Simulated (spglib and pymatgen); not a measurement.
Space group P6₃ (No. 173); a = b = 7.5096 Å, c = 12.6411 Å, α = β = 90.00°, γ = 120.00°

| atom | site | symmetry | x | y | z |
|---|---|---|---|---|---|
| Cs | 2b | 3.. | 0.6667 | 0.3333 | 0.2290 |
| Cs | 2b | 3.. | 0.3333 | 0.6667 | 0.0969 |
| Te | 2a | 3.. | 0.0000 | 0.0000 | 0.1622 |
| Mo | 6c | 1 | 0.1403 | 0.3381 | 0.3955 |
| O | 6c | 1 | 0.0891 | 0.5451 | 0.3584 |
| O | 6c | 1 | 0.2494 | 0.1238 | 0.4058 |
| O | 6c | 1 | 0.1428 | 0.2599 | 0.2321 |
| O | 6c | 1 | 0.3872 | 0.1860 | 0.0307 |

Q: List all atoms of the conventional cell.

A: 36 atoms, in fractional coordinates:

```tsv
atom	x	y	z
Cs	0.3333	0.6667	0.7290
Cs	0.6667	0.3333	0.2290
Cs	0.3333	0.6667	0.0969
Cs	0.6667	0.3333	0.5969
Te	0.0000	0.0000	0.1622
Te	0.0000	0.0000	0.6622
Mo	0.1403	0.3381	0.3955
Mo	0.1978	0.8597	0.3955
Mo	0.3381	0.1978	0.8955
Mo	0.6619	0.8022	0.3955
Mo	0.8022	0.1403	0.8955
Mo	0.8597	0.6619	0.8955
O	0.0891	0.5451	0.3584
O	0.4549	0.5440	0.3584
O	0.4560	0.9109	0.3584
O	0.5440	0.0891	0.8584
O	0.5451	0.4560	0.8584
O	0.9109	0.4549	0.8584
O	0.1238	0.8744	0.9058
O	0.1256	0.2494	0.9058
O	0.2494	0.1238	0.4058
O	0.7506	0.8762	0.9058
O	0.8744	0.7506	0.4058
O	0.8762	0.1256	0.4058
O	0.1171	0.8572	0.2321
O	0.1428	0.2599	0.2321
O	0.2599	0.1171	0.7321
O	0.7401	0.8829	0.2321
O	0.8572	0.7401	0.7321
O	0.8829	0.1428	0.7321
O	0.1860	0.7988	0.5307
O	0.2012	0.3872	0.5307
O	0.3872	0.1860	0.0307
O	0.6128	0.8140	0.5307
O	0.7988	0.6128	0.0307
O	0.8140	0.2012	0.0307
```

Structure: Materials Project mp-562767, relaxed with DFT. Analysis: spglib and pymatgen, 0.01 Å.
